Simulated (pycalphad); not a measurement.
An equivalent pycalphad script:

```python
from pycalphad import Database, equilibrium, calculate, variables as v
import numpy as np
db = Database('COST507.tdb')
comps = ['MG', 'LI', 'AL', 'VA']
phases = ['AL12MG17', 'AL2LI3', 'AL4LI9', 'ALLI', 'ALLIMG_TAU', 'ALMG_BETA', 'ALMG_EPS', 'ALMG_GAMMA', 'BCC_A2', 'FCC_A1', 'HCP_A3', 'LIQUID']
eq = equilibrium(db, comps, phases, {v.X('LI'): 0.0106, v.X('AL'): 0.0627, v.T: np.arange(1050, 349, -25), v.P: 101325, v.N: 1}, output=['HM', 'SM'])
```

Computed with pycalphad from the COST 507 light-alloy database (1999), at 1 atm. The data set is of 1999 and partly superseded. Phase fractions are per mole of atoms. Diffusion is slow at the low end, where real alloys seldom reach equilibrium.

Results at three of the temperatures:

```
T = 1050.00 K, P = 101325 Pa, N = 1 mol of atoms
G = -53293 J/mol, H = 29835 J/mol, S = 79.17 J/(mol K)  (SER reference)
chemical potentials (J/mol): Mg -51574, Li -95272, Al -71601
phase             fraction      x(Mg)      x(Li)      x(Al)
LIQUID              1.0000     0.9267     0.0106     0.0627
```

```
T = 975.00 K, P = 101325 Pa, N = 1 mol of atoms
G = -47449 J/mol, H = 27278 J/mol, S = 76.64 J/(mol K)  (SER reference)
chemical potentials (J/mol): Mg -45800, Li -87452, Al -65047
phase             fraction      x(Mg)      x(Li)      x(Al)
LIQUID              1.0000     0.9267     0.0106     0.0627
```

```
T = 575.00 K, P = 101325 Pa, N = 1 mol of atoms
G = -22224 J/mol, H = 7778 J/mol, S = 52.18 J/(mol K)  (SER reference)
chemical potentials (J/mol): Mg -21686, Li -48705, Al -25690
phase             fraction      x(Mg)      x(Li)      x(Al)
HCP_A3              1.0000     0.9267     0.0106     0.0627
```

Changes of the phase set, refined by bisection:

```json
[
 {"T (°C)": "612.2", "phases above": "LIQUID", "phases below": "HCP_A3 + LIQUID"},
 {"T (°C)": "516.7", "phases above": "HCP_A3 + LIQUID", "phases below": "HCP_A3"},
 {"T (°C)": "296.0", "phases above": "HCP_A3", "phases below": "ALMG_GAMMA + HCP_A3"},
 {"T (°C)": "241.8", "phases above": "ALMG_GAMMA + HCP_A3", "phases below": "ALLI + ALMG_GAMMA + HCP_A3"}
]
```

Database names, with the compositions (at.%) that they take in these runs: ALMG_GAMMA: Mg 59 Al 41; ALLI: Al 51 Li 49. HCP_A3 is hcp.
